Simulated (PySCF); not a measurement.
Gas-phase reaction: 2 LiOH ⇌ Li₂(OH)₂, at 1600 K and a standard pressure of 1 bar. Level: BLYP/def2-TZVP†.

Energies from PySCF, thermal terms from the rigid-rotor harmonic-oscillator model, ideal gas at 1 bar. S°(298 K) at PBE0/def2-TZVP differs from the NASA 1993 table for Li₂(OH)₂ (+6 J/mol/K); whether the harmonic model or the table's entry is off was not settled. † marks an energy on the PBE0/def2-TZVP geometry and frequencies. All species are closed-shell singlets. The harmonic model lacks anharmonicity and excited electronic states, which grow with temperature; levels with a mode under 35 cm⁻¹ are left out.

| species | E (Ha) | H(1600 K) − E (kJ/mol) | S°(1600 K) (J/mol/K) |
|---|---|---|---|
| LiOH | -83.40148 | 113.1 | 293.8 |
| Li₂(OH)₂ | -166.89713 | 239.4 | 455.9 |
E: electronic energy; H − E holds the zero-point and thermal terms. 1 Ha = 2625.5 kJ/mol.

Question: Work out ΔH°, ΔS°, ΔG° and log10 K from these numbers.

Answer: 1. ΔE = 1×(-166.89713) − 2×(-83.40148) = -0.09417 Ha = -247.2 kJ.
2. Δ(H − E) = 1×(239.4) − 2×(113.1) = 13.2 kJ, so ΔH° = -234.0 kJ.
3. ΔS° = 1×(455.9) − 2×(293.8) = -131.7 J/K; the number of gas molecules changes by -1.
4. ΔG° = ΔH° − TΔS° = -234.0 − 1600×(-131.7)/1000 = -23.3 kJ.
5. log10 K = −ΔG°/(RT ln 10) = 0.76, with RT ln 10 = 30.63 kJ/mol; at standard pressures the products are favoured.
6. A shift of 10 kJ in ΔE would move log10 K by 0.33 here.
7. With ΔH° and ΔS° held fixed, ΔG° changes sign near ΔH°/ΔS° = 1780 K.
8. Lowering the total pressure from 1 bar to 0.01 bar multiplies the mole-fraction quotient K_x = K (p/p°)^(−Δn) by 10^-2, which pushes the balance towards the reactants.
For scale, ΔH°(298 K) is -243 kJ at this level, -262 kJ at ωB97M-V/def2-TZVP†, and runs from -299 to -168 kJ over the 20 levels computed; the NASA 1993 table gives -243 kJ (entries not checked at source). After a fit of one offset per element over all species, the range-separated, M06-2X, PBE0/def2-QZVP and CCSD(T)/def2-TZVPP enthalpies, where run, lie to one side of the table for Li₂(OH)₂ (-30 kJ/mol): a fault of the table's entry, another state or a shared error of the levels is possible; this was not checked at source.
